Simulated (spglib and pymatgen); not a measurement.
```cif
data_B12Fe9O36Tb3
_chemical_formula_sum 'Tb3 Fe9 B12 O36'
_space_group_name_H-M_alt 'R32 :H'
_space_group_IT_number 155
_space_group_name_Hall 'R 3 2"'
_cell_length_a 9.63794
_cell_length_b 9.63794
_cell_length_c 7.66679
_cell_angle_alpha 90.000
_cell_angle_beta 90.000
_cell_angle_gamma 120.000
loop_
_atom_site_label
_atom_site_type_symbol
_atom_site_symmetry_multiplicity
_atom_site_Wyckoff_symbol
_atom_site_fract_x
_atom_site_fract_y
_atom_site_fract_z
_atom_site_occupancy
Tb1 Tb 3 a 0.00000 0.00000 0.00000 1
Fe1 Fe 9 d 0.00000 0.44992 0.00000 1
B1 B 9 e 0.44782 0.44782 0.50000 1
B2 B 3 b 0.00000 0.00000 0.50000 1
O1 O 9 e 0.85638 0.85638 0.50000 1
O2 O 18 f 0.18652 0.21112 0.18041 1
O3 O 9 e 0.59137 0.59137 0.50000 1
```

Problem. Do the factor-group analysis of the Γ-point phonons.

Solution. Point group 32, 20 atoms in the primitive cell, 60 modes. Γ = 7A1 + 13A2 + 20E. Acoustic: A2 + E. IR active: 12A2 + 19E. Raman active: 7A1 + 19E. Silent: none. (Labels as in phonopy's character tables, standard setting.)

Structure: Materials Project mp-19136, relaxed with DFT. By spglib and pymatgen, symprec 0.01 Å.
